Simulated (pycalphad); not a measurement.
CALPHAD calculation (pycalphad, COST 507 light-alloy database (1999)), 1 atm. These are 1990s assessments: newer ones move some temperatures and phases. Kinetics are ignored, which matters at the lower temperatures.

Molar enthalpy of Ti-5.64Ta (at.%) in equilibrium (SER reference):

| T (°C) | H (kJ/mol) | phases |
|---|---|---|
| 2577 | 112.48 | liquid |
| 2457 | 106.96 | liquid |
| 2337 | 101.44 | liquid |
| 2217 | 95.93 | liquid |
| 2097 | 90.42 | liquid |
| 1977 | 84.92 | liquid |
| 1857 | 79.43 | liquid |
| 1817 | 77.59 | liquid |
| 1777 | 75.76 | liquid |
| 1737 | 73.29 | liquid + bcc |
| 1697 | 57.13 | bcc |
| 1657 | 55.63 | bcc |
| 1617 | 54.15 | bcc |
| 1497 | 49.85 | bcc |
| 1377 | 45.75 | bcc |
| 1257 | 41.83 | bcc |
| 1137 | 38.05 | bcc |
| 1017 | 34.39 | bcc |
| 897 | 30.83 | bcc |
| 777 | 25.63 | bcc + hcp |
| 657 | 19.54 | hcp + bcc |
| 537 | 15.27 | hcp + bcc |
| 417 | 11.36 | hcp + bcc |
| 297 | 7.62 | hcp + bcc |

Cooling from 1777 °C to 1697 °C, across the freezing range, releases 18.6 kJ/mol, or 337 J/g. The slope is 46 J/(mol K) in the liquid and 38 J/(mol K) just below the solidus, where it includes any heat of precipitation. Liquidus 1738 °C, solidus 1713 °C. Changes were sought between steps of 40 K, so a narrower field can be missed.
